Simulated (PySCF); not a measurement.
Dissociation curve of NaH, singlet.

- UHF/cc-pVDZ (PySCF)
- RHF/cc-pVDZ (PySCF)
- UKS-PBE0 = unrestricted PBE0/cc-pVDZ in PySCF
- RKS-PBE0 = restricted PBE0/cc-pVDZ run with PySCF
- UKS-B3LYP = unrestricted B3LYP/cc-pVDZ run with PySCF
- RKS-B3LYP = restricted B3LYP/cc-pVDZ (PySCF)
- UKS-LDA (SVWN5) = unrestricted LDA (SVWN5)/cc-pVDZ (PySCF 2.14.0)
- RKS-LDA (SVWN5) = PySCF with restricted LDA (SVWN5)/cc-pVDZ

Scanned distances (Å): 1.40, 1.51, 1.62, 1.68, 1.78, 1.85, 1.89, 1.96, 2.02, 2.10, 2.21, 2.32, 2.54, 2.82, 3.13, 3.43, 3.79, 4.19, 4.64, 5.16, 5.74, 6.62, 7.64.

### Question
Where does the unrestricted solution first break spin symmetry (<S²> of 0.01 or more)?

### Answer
UHF: between 2.21 and 2.32 Å; UKS-PBE0: between 2.54 and 2.82 Å; UKS-B3LYP: between 2.54 and 2.82 Å; UKS-LDA (SVWN5): between 2.82 and 3.13 Å.

```tsv
R / Å	<S²> UHF	E(RHF) − E(UHF) / mEh	<S²> UKS-PBE0	E(RKS-PBE0) − E(UKS-PBE0) / mEh	<S²> UKS-B3LYP	E(RKS-B3LYP) − E(UKS-B3LYP) / mEh	<S²> UKS-LDA (SVWN5)	E(RKS-LDA (SVWN5)) − E(UKS-LDA (SVWN5)) / mEh
1.40	0.00	0.0	0.00	0.0	0.00	0.0	0.00	0.0
1.51	0.00	0.0	0.00	0.0	0.00	0.0	0.00	0.0
1.62	0.00	0.0	0.00	0.0	0.00	0.0	0.00	0.0
1.68	0.00	0.0	0.00	0.0	0.00	0.0	0.00	0.0
1.78	0.00	0.0	0.00	0.0	0.00	0.0	0.00	0.0
1.85	0.00	0.0	0.00	0.0	0.00	0.0	0.00	0.0
1.89	0.00	0.0	0.00	0.0	0.00	0.0	0.00	0.0
1.96	0.00	0.0	0.00	0.0	0.00	0.0	0.00	0.0
2.02	0.00	0.0	0.00	0.0	0.00	0.0	0.00	0.0
2.10	0.00	0.0	0.00	0.0	0.00	0.0	0.00	0.0
2.21	0.00	0.0	0.00	0.0	0.00	0.0	0.00	0.0
2.32	0.14	0.2	0.00	0.0	0.00	0.0	0.00	0.0
2.54	0.45	3.2	0.00	0.0	0.00	0.0	0.00	0.0
2.82	0.69	10.7	0.12	0.2	0.08	0.1	0.00	0.0
3.13	0.83	21.7	0.38	2.6	0.34	2.0	0.17	0.4
3.43	0.91	33.3	0.57	6.7	0.51	5.3	0.38	2.1
3.79	0.95	47.0	0.73	12.7	0.65	10.1	0.55	5.2
4.19	0.98	61.2	0.86	19.8	0.75	15.5	0.68	9.0
4.64	0.99	75.3	0.97	27.8	0.83	21.1	0.77	13.0
5.16	1.00	89.1	1.00	35.9	0.90	26.5	0.83	16.8
5.74	1.00	101.6	1.00	42.6	0.95	31.4	0.87	19.9
6.62	1.00	115.7	1.00	49.2	1.00	36.8	0.91	23.0
7.64	1.00	126.4	1.00	53.6	1.00	40.6	0.93	24.8
```
